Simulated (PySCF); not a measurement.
Computed shifts of a molecule C3H7BO2, PBE0/pcSseg-1 (PySCF), GIAO, gas phase, equivalent atoms averaged, in ppm (number of nuclei): ¹³C: 194.6 (1), 16.8 (2). ¹H: 6.28 (1), 1.51 (6). References: ¹³C against TMS (σ = 186.3 ppm); ¹¹B against BF3 (σ = 88.8 ppm); ¹⁷O against H2O (σ = 334.2 ppm); ¹H against TMS (σ = 31.56 ppm), references at their B3LYP-D3(BJ)/def2-TZVP geometries, non-relativistic. Geometry optimised at B3LYP-D3(BJ)/def2-SVP. The values are those of a single conformer.

### Question
Which structure fits?
A. CB1COCO1
B. C[C@H]1OCB1O
C. CB(C)C(=O)O
D. OB1CCOC1

### Answer
C, CB(C)C(=O)O
